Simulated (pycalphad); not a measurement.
CALPHAD calculation (pycalphad, COST 507 light-alloy database (1999)), 1 atm. The data set is of 1999 and partly superseded. Kinetics are ignored, which matters at the lower temperatures.

## Mg-0.52Al-5.79Cu (at.%): equilibrium cooling sequence

```tsv
T (°C)	phases above	phases below
597.0	liquid	hcp + liquid
486.3	hcp + liquid	hcp + LAVES_C15 + liquid
481.2	hcp + LAVES_C15 + liquid	CUMG2 + hcp + LAVES_C15
```

Changes were sought between steps of 20 K, so a narrower field can be missed.

Database names, with the compositions (at.%) that they take in these runs: CUMG2: Mg 67 Cu 33; LAVES_C15: Cu 45-47 Mg 33 Al 19-22.
